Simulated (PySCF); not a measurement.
Gas-phase reaction: 3 SnF2 + Br2 → SnBr2 + 2 SnF3

Method: PySCF energies plus ideal-gas RRHO corrections (1 bar). † marks an energy on the PBE0/def2-TZVP geometry and frequencies. MP2 freezes the core. Open shells (unrestricted): SnF3 (multiplicity 2); the rest are closed-shell singlets. Sn: scalar-relativistic def2 core potential, no spin-orbit coupling. Br: all electrons, no relativistic terms. SnF3: computed as isolated molecules; such fragments, hydroxides, amides, oligomers or adducts are transient or little studied in the gas. MP2 isn't extrapolated to the basis-set limit; its ΔH°(298 K) is -48.6 kJ in def2-SVP and 18.6 kJ in def2-TZVPP. The harmonic model lacks anharmonicity and excited electronic states, which grow with temperature; levels with a mode under 35 cm⁻¹ are left out. Soft modes under 120 cm⁻¹ make the harmonic entropy rough for SnBr2.

ΔH° and ΔS° at 298 K: HF/def2-TZVP† -65 kJ, -130 J/K; M06-2X/def2-TZVP† -38 kJ, -130 J/K; MP2/def2-SVP† -49 kJ, -130 J/K; MP2/def2-TZVPP† 19 kJ, -130 J/K.

### Question
With the heat capacities included, give log10 K (1 bar) at 500, 600, 1000, 1400, 1800 K from HF/def2-TZVP†, M06-2X/def2-TZVP†, MP2/def2-SVP†, MP2/def2-TZVPP†.

### Answer
```tsv
T (K)	HF/def2-TZVP†	M06-2X/def2-TZVP†	MP2/def2-SVP†	MP2/def2-TZVPP†
500	0.0	-2.8	-1.7	-8.7
600	-1.0	-3.4	-2.5	-8.3
1000	-3.1	-4.5	-4.0	-7.5
1400	-3.9	-4.9	-4.5	-7.0
1800	-4.3	-5.1	-4.8	-6.8
```
